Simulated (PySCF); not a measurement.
Gas-phase reaction: SnH2F2 + SnF4 = 2 SnF3 + H2

Energies from PySCF, thermal terms from the rigid-rotor harmonic-oscillator model, ideal gas at 1 bar. † marks an energy on the PBE0/def2-TZVP geometry and frequencies; other levels use their own. MP2 freezes the core. Open shells (unrestricted): SnF3 (multiplicity 2); the rest are closed-shell singlets. Sn: scalar-relativistic def2 core potential, no spin-orbit coupling. SnH2F2, SnF3: computed as isolated molecules; such fragments, hydroxides, amides, oligomers or adducts are transient or little studied in the gas. MP2 isn't extrapolated to the basis-set limit; its ΔH°(298 K) is 164.7 kJ in def2-SVP and 164.2 kJ in def2-TZVPP. The harmonic model lacks anharmonicity and excited electronic states, which grow with temperature; levels with a mode under 35 cm⁻¹ are left out.

ΔH° and ΔS° at 298 K: M06-2X/def2-TZVP† 127 kJ, 146 J/K; MP2/def2-SVP† 165 kJ, 146 J/K; PBE/def2-SVP 107 kJ, 148 J/K; PBE/def2-TZVP† 104 kJ, 146 J/K; PBE0/def2-QZVP† 136 kJ, 146 J/K; PBE0/def2-TZVP 135 kJ, 146 J/K.

With the heat capacities included, give log10 K (1 bar) at 500, 1000, 1400, 1800, 2000 K from M06-2X/def2-TZVP†, MP2/def2-SVP†, PBE/def2-SVP, PBE/def2-TZVP†, PBE0/def2-QZVP†, PBE0/def2-TZVP.


```tsv
T (K)	M06-2X/def2-TZVP†	MP2/def2-SVP†	PBE/def2-SVP	PBE/def2-TZVP†	PBE0/def2-QZVP†	PBE0/def2-TZVP
500	-5.5	-9.5	-3.4	-3.2	-6.5	-6.4
1000	1.1	-0.9	2.2	2.3	0.6	0.7
1400	2.9	1.5	3.8	3.8	2.6	2.6
1800	3.9	2.8	4.6	4.6	3.7	3.7
2000	4.3	3.3	4.8	4.8	4.0	4.0
```
